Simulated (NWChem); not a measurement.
|  | SMILES | formula | geometry optimised at |
|---|---|---|---|
| A | F[Si](F)(S)S | SiH2S2F2 | PBE0/def2-SVP |
| B | C[O][Zn][NH2] | CH5NOZn | PBE0/def2-SVP |
| C | N[Te]OC | CH5NOTe | PBE0/def2-SVP |
| D | [SH][Ti]([F])([F])[SH] | TiH2S2F2 | PBE0/def2-SVP |

**Question.** Rank by lowest singlet excitation energy, lowest first, as NWChem gives it at PBE0/def2-SVPD, TDA; def2 core potentials past Kr. Flexible species stand in one conformer each, which need not be the lowest.

**Answer.** D (3.18 eV), C (3.50 eV), B (5.13 eV), A (6.20 eV)
